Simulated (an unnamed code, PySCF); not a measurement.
Dissociation curve of O2 (anion, charge -1), doublet.

Levels of theory: UKS-LDA (SVWN5)/6-31G* = unrestricted LDA (SVWN5)/6-31G*, spherical d run with PySCF; UKS-B3LYP/6-31G* = unrestricted B3LYP/6-31G*, spherical d (PySCF); UHF/3-21G = unrestricted Hartree-Fock/3-21G (PySCF 2.14.0); MRCISD+Q = FIC MRCISD+Q on CASSCF(13,8)/aug-cc-pVTZ, frozen core run with the unnamed code.

Energies relative to the lowest point of each curve near equilibrium, in mEh; the last columns give the difference from MRCISD+Q:

```csv
R / Å,UKS-LDA (SVWN5)/6-31G*,UKS-B3LYP/6-31G*,UHF/3-21G,MRCISD+Q,UKS-LDA (SVWN5)/6-31G* − MRCISD+Q,UKS-B3LYP/6-31G* − MRCISD+Q,UHF/3-21G − MRCISD+Q
1.06,130.4,137.0,172.0,118.6,11.8,18.5,53.4
1.14,54.7,59.0,82.9,51.6,3.2,7.4,31.4
1.18,32.1,35.3,53.5,31.1,1.0,4.2,22.4
1.27,5.3,6.6,13.7,6.2,-0.9,0.5,7.5
1.28,3.8,5.0,11.1,4.7,-0.9,0.3,6.3
1.33,0.0,0.3,2.5,0.5,-0.5,-0.2,2.0
1.37,0.2,0.0,0.3,0.0,0.2,0.0,0.3
1.40,1.9,1.3,0.0,0.9,1.0,0.4,-0.9
1.45,6.8,5.6,0.4,4.3,2.5,1.4,-3.9
1.54,20.3,18.4,3.6,14.3,6.0,4.1,-10.8
1.62,35.3,32.9,7.7,25.6,9.6,7.3,-18.0
1.80,71.9,69.2,17.7,54.4,17.5,14.8,-36.7
1.98,106.0,97.7,27.4,87.9,18.1,9.8,-60.5
2.18,134.2,110.5,34.9,111.6,22.7,-1.1,-76.6
2.41,155.8,130.3,40.7,126.6,29.2,3.7,-85.9
2.68,167.6,136.1,47.6,—,—,—,—
2.91,172.4,139.5,52.0,—,—,—,—
3.29,177.2,143.8,55.5,—,—,—,—
3.63,178.9,145.9,56.6,—,—,—,—
4.01,178.7,146.3,57.1,—,—,—,—
4.67,—,144.0,57.6,—,—,—,—
5.33,—,141.5,57.9,—,—,—,—
```

UKS-LDA (SVWN5)/6-31G* is furthest from MRCISD+Q at 2.41 (29.2 mEh, above); its mean absolute difference over the points is 8.3 mEh.

UKS-B3LYP/6-31G* is furthest from MRCISD+Q at 1.06 (18.5 mEh, above); its mean absolute difference over the points is 4.9 mEh.

UHF/3-21G is furthest from MRCISD+Q at 2.41 (-85.9 mEh, below); its mean absolute difference over the points is 27.8 mEh.

Dashes: no converged value, or the column stops at the first point that the program doubted or that broke a chosen test of continuity, which isn't proof of a fault.

The unrestricted determinant behind UKS-LDA (SVWN5)/6-31G* is spin-contaminated at 2.18 to 5.33 Å (<S²> up to 1.8, against 0.75 for a pure doublet). Where the anion isn't bound against loss of the electron, the finite basis alone holds it. The unrestricted determinant behind UKS-B3LYP/6-31G* is spin-contaminated at 1.98 to 5.33 Å (<S²> up to 1.8, against 0.75 for a pure doublet). The unrestricted determinant behind UHF/3-21G is spin-contaminated at 1.62 to 5.33 Å (<S²> up to 1.8, against 0.75 for a pure doublet).
